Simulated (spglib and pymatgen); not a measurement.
Space group P2₁/c (No. 14); a = 5.469 Å, b = 5.783 Å, c = 9.580 Å, α = γ = 90.00°, β = 124.51°

```json
[
 {"atom": "Sm", "site": "4e", "symmetry": "1", "x": "0.2702", "y": "0.0648", "z": "0.2521"},
 {"atom": "Ti", "site": "2c", "symmetry": "-1", "x": "0.0000", "y": "0.0000", "z": "0.5000"},
 {"atom": "Mn", "site": "2b", "symmetry": "-1", "x": "0.5000", "y": "0.5000", "z": "0.5000"},
 {"atom": "O", "site": "4e", "symmetry": "1", "x": "0.1243", "y": "0.4564", "z": "0.2374"},
 {"atom": "O", "site": "4e", "symmetry": "1", "x": "0.3468", "y": "0.3158", "z": "0.0540"},
 {"atom": "O", "site": "4e", "symmetry": "1", "x": "0.2438", "y": "0.7891", "z": "0.0632"}
]
```

Expand the sites to the full conventional cell.

20 atoms, in fractional coordinates:

| atom | x | y | z |
|---|---|---|---|
| Sm | 0.2702 | 0.0648 | 0.2521 |
| Sm | 0.2702 | 0.4352 | 0.7521 |
| Sm | 0.7298 | 0.5648 | 0.2479 |
| Sm | 0.7298 | 0.9352 | 0.7479 |
| Ti | 0.0000 | 0.0000 | 0.5000 |
| Ti | 0.0000 | 0.5000 | 0.0000 |
| Mn | 0.5000 | 0.0000 | 0.0000 |
| Mn | 0.5000 | 0.5000 | 0.5000 |
| O | 0.1243 | 0.0436 | 0.7374 |
| O | 0.1243 | 0.4564 | 0.2374 |
| O | 0.8757 | 0.5436 | 0.7626 |
| O | 0.8757 | 0.9564 | 0.2626 |
| O | 0.3468 | 0.1842 | 0.5540 |
| O | 0.3468 | 0.3158 | 0.0540 |
| O | 0.6532 | 0.6842 | 0.9460 |
| O | 0.6532 | 0.8158 | 0.4460 |
| O | 0.2438 | 0.7109 | 0.5632 |
| O | 0.2438 | 0.7891 | 0.0632 |
| O | 0.7562 | 0.2109 | 0.9368 |
| O | 0.7562 | 0.2891 | 0.4368 |

Coordinates from mp-18794 of the Materials Project (computed, not measured). Analysis: spglib and pymatgen, 0.01 Å.
